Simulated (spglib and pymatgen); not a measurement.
Tm$_{3}$Al$_{2}$ in P4₂/mnm

Space group P4₂/mnm (No. 136); a = b = 8.074 Å, c = 7.501 Å, α = β = γ = 90.00°

```tsv
atom	site	symmetry	x	y	z
Tm	4d	-4..	0.0000	0.5000	0.2500
Tm	4f	m.2m	0.3482	0.3482	0.0000
Tm	4g	m.2m	0.2982	0.2982	0.5000
Al	8j	..m	0.1188	0.1188	0.1983
```

In the conventional cell, repeated periodically, the Tm atom at (0.3482, 0.3482, 0.0000) of the first cell is replaced by Sc; no atom relaxes.

Q: Give the symmetry of the changed crystal and its independent sites.

A: Orthorhombic, point group mm2 (order 4, from 16), Pearson symbol oS40. Sites in one of the equivalent settings:

Space group Amm2 (No. 38); a = 7.501 Å, b = 11.419 Å, c = 11.419 Å, α = 90.00°, β = 90.00°, γ = 90.00°

```
atom  site  symmetry       x       y       z
----  ----  --------  ------  ------  ------
Tm      8f         1  0.2500  0.2500  0.2500
Sc      2a       mm2  0.0000  0.0000  0.3482
Tm      2a       mm2  0.0000  0.0000  0.6518
Tm      4e       m..  0.5000  0.3482  0.5000
Tm      4d       m..  0.0000  0.2018  0.0000
Tm      2b       mm2  0.5000  0.5000  0.2018
Tm      2b       mm2  0.5000  0.5000  0.7982
Al      4c       .m.  0.1983  0.0000  0.1188
Al      4c       .m.  0.1983  0.0000  0.8812
Al      8f         1  0.3017  0.3812  0.0000
```

Structure: Materials Project mp-982635, relaxed with DFT. By spglib and pymatgen, symprec 0.01 Å.
